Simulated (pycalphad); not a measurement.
CALPHAD calculation (pycalphad, COST 507 light-alloy database (1999)), 1 atm. These are 1990s assessments: newer ones move some temperatures and phases.

Molar enthalpy of Sn-0.63Zn (at.%) in equilibrium (SER reference):

```tsv
T (K)	H (kJ/mol)	phases
650	17.26	liquid
630	16.68	liquid
610	16.11	liquid
590	15.54	liquid
570	14.96	liquid
550	14.38	liquid
530	13.80	liquid
520	13.50	liquid
510	13.21	liquid
490	6.06	bct (Sn) + liquid
470	4.96	bct (Sn) + hcp (Zn)
460	4.65	bct (Sn) + hcp (Zn)
450	4.35	bct (Sn) + hcp (Zn)
430	3.75	bct (Sn) + hcp (Zn)
410	3.16	bct (Sn) + hcp (Zn)
390	2.58	bct (Sn) + hcp (Zn)
370	2.01	bct (Sn) + hcp (Zn)
350	1.44	bct (Sn) + hcp (Zn)
330	0.89	bct (Sn) + hcp (Zn)
310	0.34	bct (Sn) + hcp (Zn)
```

Cooling from 510 K to 470 K, across the freezing range, releases 8.3 kJ/mol, or 69.7 J/g. The slope is 29 J/(mol K) in the liquid and 30 J/(mol K) just below the solidus, where it includes any heat of precipitation. Liquidus 503 K, solidus 472 K. Changes were sought between steps of 10 K, so a narrower field can be missed.
